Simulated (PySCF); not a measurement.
Gas-phase reaction: C₄H₈ (trans-2-butene) + 2 CF₄ = 3 CH₂CF₂ + 2 HF

Energies from PySCF, thermal terms from the rigid-rotor harmonic-oscillator model, ideal gas at 1 bar. † marks an energy on the PBE0/def2-TZVP geometry and frequencies; other levels use their own. MP2 freezes the core. 6-31G* has spherical d functions here. All species are closed-shell singlets. B3LYP is the form with VWN-RPA correlation. MP2 isn't extrapolated to the basis-set limit; its ΔH°(298 K) is 383.8 kJ in def2-SVP and 299.0 kJ in def2-TZVPP. The harmonic model lacks anharmonicity and excited electronic states, which grow with temperature; levels with a mode under 35 cm⁻¹ are left out. Internal rotation in C₄H₈ (trans-2-butene) is treated as a harmonic vibration of one conformer, which makes the entropy rough.

```
level               ΔE electronic, kJ  ΔH°(298 K), kJ  ΔS°(298 K), J/K  ΔG°(2500 K), kJ
------------------  -----------------  --------------  ---------------  ---------------
B3LYP/6-31G*                      436             411              327             -408
B3LYP/def2-TZVP†                  284             262              326             -553
HF/def2-TZVP†                     345             324              326             -492
M06-2X/def2-TZVP†                 329             307              326             -508
MP2/def2-TZVPP†                   321             299              326             -516
PBE0/def2-QZVP†                   316             294              326             -521
r2SCAN/def2-TZVP†                 336             314              326             -501
ωB97X-V/def2-TZVP†                349             328              326             -488
```
ΔH° is lowest at B3LYP/def2-TZVP† and highest at B3LYP/6-31G*. No reference value is set beside these.
